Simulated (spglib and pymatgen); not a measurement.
# ErZn₁₂ in I4/mmm

Space group I4/mmm (No. 139); a = b = 8.760 Å, c = 5.080 Å, α = β = γ = 90.00°

```tsv
atom	site	symmetry	x	y	z
Er	2a	4/mmm	0.0000	0.0000	0.0000
Zn	8j	m2m.	0.0000	0.2158	0.5000
Zn	8f	..2/m	0.2500	0.2500	0.2500
Zn	8i	m2m.	0.0000	0.3536	0.0000
```

Do the factor-group analysis of the Γ-point phonons.

Point group 4/mmm, 13 atoms in the primitive cell, 39 modes. Γ = 2A1g + 2A2g + 2B1g + 2B2g + 2Eg + A1u + 5A2u + 2B1u + 3B2u + 8Eu. Acoustic: A2u + Eu. IR active: 4A2u + 7Eu. Raman active: 2A1g + 2B1g + 2B2g + 2Eg. Silent: 2A2g + A1u + 2B1u + 3B2u. (Labels as in phonopy's character tables, standard setting.)

Structure: Materials Project mp-30614, relaxed with DFT. (spglib and pymatgen; tolerance 0.01 Å.)
